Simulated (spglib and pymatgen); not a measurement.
## BaGd$_{2}$O$_{4}$ structure problem

This cell was written in a non-standard basis with a shifted origin.

```xyz
28
Lattice="10.5306 0.0000 0.0000 10.5306 3.5208 12.2789 0.0000 0.0000 12.2789" Properties=species:S:1:pos:R:3 pbc="T T T"
Ba    10.3440     2.7845    17.5072
Ba     5.1377     1.0241    13.8542
Ba    10.4030     1.0241    11.3678
Ba    15.6094     2.7845    19.9937
Gd     8.5329     2.7845    20.4535
Gd    12.2142     1.0241    14.3141
Gd    12.1881     1.0241     8.1910
Gd    13.8243     2.7845    10.8916
Gd     8.5590     2.7845    14.3304
Gd    13.7982     2.7845    17.0473
Gd     6.9227     1.0241     4.7522
Gd     6.9489     1.0241    10.9079
O     17.0356     2.7845    15.4538
O      9.9508     1.0241     7.5387
O      8.9767     1.0241     3.6288
O     10.7962     2.7845    13.6781
O      8.4862     2.7845    10.4596
O     11.7703     2.7845     9.7682
O     12.8141     2.7845    19.1521
O     18.0794     2.7845    18.3488
O      7.9329     1.0241    13.0126
O      3.7114     1.0241     9.3144
O      4.6855     1.0241     5.4044
O     13.1983     1.0241    12.2094
O     12.2608     1.0241     4.3202
O     13.7516     2.7845    14.7624
O      6.9955     1.0241     8.6229
O     16.0616     2.7845    11.5438
```

**Question.** What is the symmetry of this crystal? Give space group, standard cell and sites.

**Answer.** Orthorhombic, point group mmm, Pearson symbol oP28; the primitive cell holds 28 atoms. Sites, in one of the equivalent choices of origin:

Space group Pnma (No. 62); a = 10.5306 Å, b = 3.5208 Å, c = 12.2789 Å, α = 90.00°, β = 90.00°, γ = 90.00°

| atom | site | symmetry | x | y | z |
|---|---|---|---|---|---|
| Ba | 4c | .m. | 0.2472 | 0.2500 | 0.6488 |
| Gd | 4c | .m. | 0.0752 | 0.2500 | 0.8887 |
| Gd | 4c | .m. | 0.0777 | 0.2500 | 0.3900 |
| O | 4c | .m. | 0.0708 | 0.2500 | 0.0748 |
| O | 4c | .m. | 0.0182 | 0.7500 | 0.2827 |
| O | 4c | .m. | 0.3826 | 0.2500 | 0.0185 |
| O | 4c | .m. | 0.2901 | 0.2500 | 0.3369 |

Coordinates from mp-17143 of the Materials Project (computed, not measured). Analysis: spglib and pymatgen, 0.01 Å.
